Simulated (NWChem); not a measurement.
Species: C₂H₅AlO₂; SMILES C=[CH][Al]([OH])[OH]

Computed with NWChem. Pople sets run with spherical d functions. Each level has its own optimisation; frequencies are unscaled. Brackets give each atom's bonded neighbours. One conformer.

```json
[
 {"level": "Hartree-Fock/6-31G*", "r Al–C (Å)": "1.936", "r Al–O (Å)": "1.698", "r C–C (Å)": "1.330", "r C–H [C(AlCH)–H(C)] (Å)": "1.081", "highest harmonic frequency (cm⁻¹)": "4184", "lowest (cm⁻¹)": "82", "zero-point energy (kcal/mol)": "46.3", "dipole (D)": "1.88"},
 {"level": "Hartree-Fock/STO-3G", "r Al–C (Å)": "1.876", "r Al–O (Å)": "1.673", "r C–C (Å)": "1.312", "r C–H [C(AlCH)–H(C)] (Å)": "1.085", "highest harmonic frequency (cm⁻¹)": "4242", "lowest (cm⁻¹)": "62", "zero-point energy (kcal/mol)": "51.2", "dipole (D)": "1.40"},
 {"level": "Hartree-Fock/3-21G", "r Al–C (Å)": "1.955", "r Al–O (Å)": "1.660", "r C–C (Å)": "1.327", "r C–H [C(AlCH)–H(C)] (Å)": "1.080", "highest harmonic frequency (cm⁻¹)": "4162", "lowest (cm⁻¹)": "81", "zero-point energy (kcal/mol)": "45.8", "dipole (D)": "1.97"},
 {"level": "PBE0/def2-SVP", "r Al–C (Å)": "1.929", "r Al–O (Å)": "1.701", "r C–C (Å)": "1.342", "r C–H [C(AlCH)–H(C)] (Å)": "1.099", "highest harmonic frequency (cm⁻¹)": "4013", "lowest (cm⁻¹)": "79", "zero-point energy (kcal/mol)": "43.5", "dipole (D)": "2.01"}
]
```
